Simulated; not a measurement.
Members of the series B-XY, Y = H; each row names its spin state. Isolated molecules, 0 K electronic values unless said otherwise. One relaxed conformer stands for each flexible species; it need not be the lowest. Strings in code marks are SMILES.

Quantity: adiabatic spin-state energy, in kcal/mol. The DFT solution of `[BH-]C`, `[BH-]F`, `[BH-][SiH3]`, `[BH-][AlH2]`, `[BH2-]` and `[BH-]Cl` is unstable or spin-contaminated; the geometry comes from it. HF references are unrestricted for open shells and restricted for singlets. The restricted reference of `[BH2-]`, `[BH-]C`, `[BH-]F`, `[BH-]Cl`, `[BH-]N`, `[BH-][SiH3]`, `[BH-]S` and `[BH-][AlH2]` is unstable towards unrestricted orbitals.

Level 1: frozen-core CCSD(T)/aug-cc-pVTZ // PBE0-D3(BJ)/def2-TZVPD
Level 2: frozen-core CCSD(T)/aug-cc-pVDZ // PBE0-D3(BJ)/def2-TZVPD
Level 3: LDA/aug-cc-pVTZ // PBE0-D3(BJ)/def2-TZVPD
Level 4: PBE/aug-cc-pVTZ // PBE0-D3(BJ)/def2-TZVPD

```tsv
species	level 1	level 2	level 3	level 4
`[BH-]C`: multiplicity 3 minus multiplicity 1	5.81	5.40	2.74	-0.07
`[BH-]F`: multiplicity 3 minus multiplicity 1	15.4	14.7	10.7	7.72
`[BH-][SiH3]`: multiplicity 3 minus multiplicity 1	-5.99	-5.42	-7.35	-9.53
`[BH-]B`: multiplicity 3 minus multiplicity 1	18.0	15.5	22.1	16.6
`[BH-]N`: multiplicity 3 minus multiplicity 1	27.3	26.7	25.1	21.7
`[BH-][AlH2]`: multiplicity 3 minus multiplicity 1	1.08	0.45	0.88	-2.50
`[BH-]S`: multiplicity 3 minus multiplicity 1	15.2	14.9	16.3	13.0
`[BH2-]`: multiplicity 3 minus multiplicity 1	-0.56	-0.82	-4.16	-6.26
`[BH-]Cl`: multiplicity 3 minus multiplicity 1	12.0	12.0	7.80	5.70
```
